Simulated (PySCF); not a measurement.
Gas-phase reaction: 2 AlCl3.NH3 ⇌ AlH2Cl + AlCl2 + 2 NH2 + 3 Cl

Method: PySCF energies plus ideal-gas RRHO corrections (1 bar). † marks an energy on the PBE0/def2-TZVP geometry and frequencies; other levels use their own. MP2 freezes the core. 6-31G* has spherical d functions here. Open shells (unrestricted): AlCl2 (multiplicity 2), NH2 (multiplicity 2), Cl (multiplicity 2); the rest are closed-shell singlets. Spin-orbit splitting is ignored; it lowers the true energy and changes the entropy of Cl. Adducts (AlCl3.NH3) have no counterpoise correction, and HF, PBE, BLYP, B3LYP and PBE0 lack dispersion. AlH2Cl: computed as isolated molecules; such fragments, hydroxides, amides, oligomers or adducts are transient or little studied in the gas. MP2 isn't extrapolated to the basis-set limit.

```csv
level,"ΔH°(298 K), kJ"
BLYP/def2-TZVP†,1797
HF/6-31G*,___
M06-2X/def2-TZVP†,1991
MP2/def2-SVP†,___
MP2/def2-TZVPP†,___
PBE/def2-SVP,1984
PBE/def2-TZVP†,1925
PBE0/def2-QZVP†,1926
PBE0/def2-SVP†,___
PBE0/def2-TZVP,1928
```

Q: Fill in the missing entries.

A: 
- HF/6-31G*, ΔH°(298 K), kJ: 1495
- MP2/def2-SVP†, ΔH°(298 K), kJ: 1965
- MP2/def2-TZVPP†, ΔH°(298 K), kJ: 2029
- PBE0/def2-SVP†, ΔH°(298 K), kJ: 1970
